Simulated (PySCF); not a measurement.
Gas-phase reaction: 2 GaH₃ + N₂ + 6 H ⇌ 2 GaH₃.NH₃

Computed with PySCF and rigid-rotor harmonic-oscillator thermochemistry at 1 bar. † marks an energy on the PBE0/def2-TZVP geometry and frequencies. MP2 and CCSD(T) freeze the core. Open shells (unrestricted): H (multiplicity 2); the rest are closed-shell singlets. Ga: all electrons, no relativistic terms. Adducts (GaH₃.NH₃) have no counterpoise correction, and HF, PBE, BLYP, B3LYP and PBE0 lack dispersion. GaH₃, GaH₃.NH₃: computed as isolated molecules; such fragments, hydroxides, amides, oligomers or adducts are transient or little studied in the gas. MP2 isn't extrapolated to the basis-set limit; its ΔH°(298 K) is -1428.5 kJ in def2-SVP and -1500.8 kJ in def2-TZVPP. CCSD(T) isn't extrapolated to the basis-set limit; its ΔH°(298 K) is -1489.7 kJ in def2-SVP and -1559.2 kJ in def2-TZVPP. The harmonic model lacks anharmonicity and excited electronic states, which grow with temperature; levels with a mode under 35 cm⁻¹ are left out. Soft modes under 120 cm⁻¹ make the harmonic entropy rough for GaH₃.NH₃.

ΔH° and ΔS° at 298 K: BLYP/def2-TZVP† -1496 kJ, -749 J/K; CCSD(T)/def2-SVP† -1490 kJ, -749 J/K; HF/def2-TZVP† -1180 kJ, -749 J/K; MP2/def2-SVP† -1428 kJ, -749 J/K; MP2/def2-TZVPP† -1501 kJ, -749 J/K.

Task: With the heat capacities included, give log10 K (1 bar) at 500, 600, 800, 1200, 1600 K from BLYP/def2-TZVP†, CCSD(T)/def2-SVP†, HF/def2-TZVP†, MP2/def2-SVP†, MP2/def2-TZVPP†.

Result: 
```tsv
T (K)	BLYP/def2-TZVP†	CCSD(T)/def2-SVP†	HF/def2-TZVP†	MP2/def2-SVP†	MP2/def2-TZVPP†
500	116.7	116.1	83.7	109.7	117.2
600	90.4	89.8	62.9	84.5	90.8
800	57.4	57.0	36.7	53.0	57.7
1200	24.2	23.9	10.4	21.2	24.4
1600	7.5	7.3	-2.8	5.3	7.7
```
